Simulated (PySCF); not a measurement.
Gas-phase reaction: SnH₂ + H₂S = SnS + 4 H

Method: PySCF energies (xtb for GFN2) plus ideal-gas RRHO corrections (1 bar). † marks an energy on the PBE0/def2-TZVP geometry and frequencies; other levels use their own. Open shells (unrestricted): H (multiplicity 2); the rest are closed-shell singlets. GFN2 has no spin-polarisation term. B3LYP is the form with VWN-RPA correlation. Sn: scalar-relativistic def2 core potential, no spin-orbit coupling. SnH₂: computed as isolated molecules; such fragments, hydroxides, amides, oligomers or adducts are transient or little studied in the gas. The harmonic model lacks anharmonicity and excited electronic states, which grow with temperature; levels with a mode under 35 cm⁻¹ are left out.

ΔH° and ΔS° at 298 K: B3LYP/def2-TZVP† 773 kJ, 267 J/K; GFN2-xTB 979 kJ, 267 J/K; M06-2X/def2-TZVP† 752 kJ, 267 J/K; PBE/def2-SVP 718 kJ, 267 J/K; PBE0/def2-SVP† 735 kJ, 267 J/K; LDA/def2-TZVP† 821 kJ, 267 J/K.

Question: With the heat capacities included, give log10 K (1 bar) at 1000, 1400, 1600, 2000, 2500 K from B3LYP/def2-TZVP†, GFN2-xTB, M06-2X/def2-TZVP†, PBE/def2-SVP, PBE0/def2-SVP†, LDA/def2-TZVP†.

Answer: 
```json
[
 {"T (K)": "1000", "B3LYP/def2-TZVP†": "-25.3", "GFN2-xTB": "-36.2", "M06-2X/def2-TZVP†": "-24.3", "PBE/def2-SVP": "-22.5", "PBE0/def2-SVP†": "-23.4", "LDA/def2-TZVP†": "-27.8"},
 {"T (K)": "1400", "B3LYP/def2-TZVP†": "-13.4", "GFN2-xTB": "-21.2", "M06-2X/def2-TZVP†": "-12.6", "PBE/def2-SVP": "-11.4", "PBE0/def2-SVP†": "-12.0", "LDA/def2-TZVP†": "-15.2"},
 {"T (K)": "1600", "B3LYP/def2-TZVP†": "-9.6", "GFN2-xTB": "-16.5", "M06-2X/def2-TZVP†": "-8.9", "PBE/def2-SVP": "-7.9", "PBE0/def2-SVP†": "-8.4", "LDA/def2-TZVP†": "-11.2"},
 {"T (K)": "2000", "B3LYP/def2-TZVP†": "-4.3", "GFN2-xTB": "-9.9", "M06-2X/def2-TZVP†": "-3.8", "PBE/def2-SVP": "-2.9", "PBE0/def2-SVP†": "-3.3", "LDA/def2-TZVP†": "-5.6"},
 {"T (K)": "2500", "B3LYP/def2-TZVP†": "0.0", "GFN2-xTB": "-4.5", "M06-2X/def2-TZVP†": "0.4", "PBE/def2-SVP": "1.0", "PBE0/def2-SVP†": "0.7", "LDA/def2-TZVP†": "-1.0"}
]
```
